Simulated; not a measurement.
DFT, PBE, plane waves, the program's default PAW files: TiAl, long cell, atoms displaced (from the phase in space group 123, mp-1953) (Al9Ti9), 18 atoms. Basis and mesh were picked for this test and aren't claimed converged.

```
Quantity                                                  Result
------------------------------  --------------------------------
cell                            2.81, 2.81, 36.60 Å; 90, 90, 90°
distance to the nearest atom                      2.74 to 2.85 Å
task                                                single point
k mesh                                                     8×8×1
hamiltonian.xc                                               pbe
kind of files                                                paw
scf.occupations.method                               fermi_dirac
scf.occupations.width                                     0.1 eV
output.forces                                               true
binding of workers (--pin)                                   off
k-point pools (--kpoint-pools)                                 1
memory maximum (--max-ram)                                  8GiB
accuracy                                        medium (default)
basis.precision                                   auto (default)
basis.xc_grid                                        2 (default)
scf.mixing.algorithm                              auto (default)
scf.mixing.preconditioner                         auto (default)
scf.convergence.dr2_threshold              2.89134e-07 (default)
scf.lower_state_search                           light (default)
k-points after symmetry                                       34
bands at the start                                            86
electrons                                                    135
plane waves at Γ                                            5735
cutoff (eV)                                                  420
FFT grid                                               20×20×250
symmetry operations                                            1
```

One run each.

All on 4 threads. Base settings, kept where nothing else is said: scf.eigensolver.kind = auto (default), scf.eigensolver.mixed_precision = false (default), scf.eigensolver.cushion = auto (default), scf.eigensolver.full_accuracy = false (default), scf.algorithm = auto (default) (scf.eigensolver.max_subspace_factor, scf.eigensolver.real_solve not set). The settings tried:
- scf.eigensolver.real_solve = false
- scf.eigensolver.kind = davidson
- scf.algorithm = density_mixing
- scf.algorithm = direct_min
- the base settings
- scf.eigensolver.kind = davidson, scf.eigensolver.mixed_precision = true
- scf.eigensolver.mixed_precision = true
- scf.eigensolver.kind = davidson, scf.eigensolver.max_subspace_factor = 2
- scf.eigensolver.kind = davidson, scf.eigensolver.cushion = true
- scf.eigensolver.kind = davidson, scf.eigensolver.max_subspace_factor = 6
- scf.eigensolver.full_accuracy = true

Which settings need the fewest applications of H to a band, which the most, and do any fail to converge?

Fewest applications of H to a band, with those close behind: scf.eigensolver.real_solve = false (34848); the base settings (34883); scf.algorithm = density_mixing (34883). Most among those that reach the base run's result: scf.algorithm = direct_min (374225). All converged.

| setting | applications of H to a band | SCF iterations (all cycles of the run, searches included) | end |
|---|---|---|---|
| scf.eigensolver.real_solve = false | 34848 | 6 | converged |
| the base settings | 34883 | 6 | converged |
| scf.algorithm = density_mixing | 34883 | 6 | converged |
| scf.eigensolver.kind = davidson, scf.eigensolver.mixed_precision = true | 63815 | 6 | converged |
| scf.eigensolver.mixed_precision = true | 63815 | 6 | converged |
| scf.eigensolver.kind = davidson | 64003 | 6 | converged |
| scf.eigensolver.kind = davidson, scf.eigensolver.cushion = true | 66848 | 6 | converged |
| scf.eigensolver.kind = davidson, scf.eigensolver.max_subspace_factor = 6 | 77536 | 7 | converged |
| scf.eigensolver.full_accuracy = true | 90894 | 6 | converged |
| scf.eigensolver.kind = davidson, scf.eigensolver.max_subspace_factor = 2 | 94413 | 7 | converged |
| scf.algorithm = direct_min | 374225 | 9 | converged |

An iteration's cost differs between solvers, so these counts don't give the time.

Keys are those of the program.
